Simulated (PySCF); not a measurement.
These are PBE-D3(BJ)/def2-TZVP // B3LYP-D3(BJ)/def2-TZVP (PySCF) values and carry that method's errors. Isolated molecules, 0 K electronic values unless said otherwise. One relaxed conformer stands for a flexible species; it need not be the lowest. Delta-SCF ions had no search for a lower state. Excitations are Tamm–Dancoff values on a coarser integration grid. The basis has no diffuse functions, so Rydberg states are missing or too high.

Reference species (SMILES): `C=CC=O` (C–C–C–O torsion 180°) (neutral, multiplicity 1).

* **LUMO**: -2.95 eV
* **S1 oscillator strength**: 0.000
* **S1 excitation (TDA)**: 3.20 eV
* **vertical ionisation energy (Delta-SCF)**: 9.78 eV

Changed species: `C=C` (X = H; the reference has X = formyl).

Problem. Give the shifts of the LUMO, S1 oscillator strength, S1 excitation (TDA) and vertical ionisation energy (Delta-SCF).

Solution. the LUMO goes up by 2.01 eV, to -0.94 eV; the S1 oscillator strength stays essentially unchanged; the S1 excitation (TDA) increases by 4.57 eV, to 7.77 eV; the vertical ionisation energy (Delta-SCF) rises by 0.90 eV, to 10.68 eV.
